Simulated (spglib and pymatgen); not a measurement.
This cell was written in a non-standard basis with a shifted origin.

```
Ir2Pb2O7
1.0
    1.84815     4.35452     5.53516
    3.87630    -6.01336    -1.35252
    0.34706     5.65931    -4.56807
Ir O Pb
4 14 4
Direct
  0.79472   0.84798   0.87796
  0.79472   0.84798   0.37796
  0.79472   0.34798   0.87796
  0.29472   0.34798   0.87796
  0.41972   0.09798   0.25296
  0.87509   0.59798   0.20833
  0.71435   0.09798   0.54759
  0.87509   0.59798   0.79759
  0.71435   0.68724   0.54759
  0.12509   0.09798   0.95833
  0.87509   0.00872   0.20833
  0.46435   0.59798   0.79759
  0.16972   0.59798   0.50296
  0.12509   0.50872   0.95833
  0.46435   0.59798   0.20833
  0.71435   0.09798   0.95833
  0.46435   0.18724   0.79759
  0.12509   0.09798   0.54759
  0.29472   0.84798   0.37796
  0.79472   0.34798   0.37796
  0.29472   0.34798   0.37796
  0.29472   0.84798   0.87796
```

### Question
Reduce this cell to its standard setting and name the space group.

### Answer
Cubic, point group m-3m, Pearson symbol cF88; the primitive cell holds 22 atoms. Sites, in one of the equivalent choices of origin:

Space group Fd-3m, origin choice 1 (No. 227); a = 10.297 Å, b = 10.297 Å, c = 10.297 Å, α = 90.00°, β = 90.00°, γ = 90.00°

```tsv
atom	site	symmetry	x	y	z
Ir	16c	.-3m	0.1250	0.1250	0.1250
Pb	16d	.-3m	0.6250	0.6250	0.6250
O	48f	2.mm	0.0000	0.0000	0.2054
O	8b	-43m	0.5000	0.5000	0.5000
```

Structure: Materials Project mp-1190246, relaxed with DFT. By spglib and pymatgen, symprec 0.01 Å.
